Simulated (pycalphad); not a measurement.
Source of the numbers: pycalphad with the COST 507 light-alloy database (1999); pressure 1 atm. These are 1990s assessments: newer ones move some temperatures and phases. Amounts are mole fractions of atoms.

Question: Give the equilibrium state of Cr-92.4Zn (at.%) at 450 K.

Answer: CRZN13, fraction 0.995, with 92.9 Zn at.%; bcc, fraction 0.005, with <0.01 Zn at.%.

Question: Give the equilibrium state of Cr-92.4Zn (at.%) at 1090 K.

Answer: 
```
T = 1090.00 K, P = 101325 Pa, N = 1 mol of atoms
G = -65076 J/mol, H = 31412 J/mol, S = 88.52 J/(mol K)  (SER reference)
chemical potentials (J/mol): Cr -41869, Zn -66985
phase             fraction      x(Cr)      x(Zn)
LIQUID              0.9575     0.0350     0.9650
BCC_A2              0.0425     1.0000   3.95e-05
```

Database names, with the compositions (at.%) that they take in these runs: CRZN13: Zn 93 Cr 7. BCC_A2 is bcc.
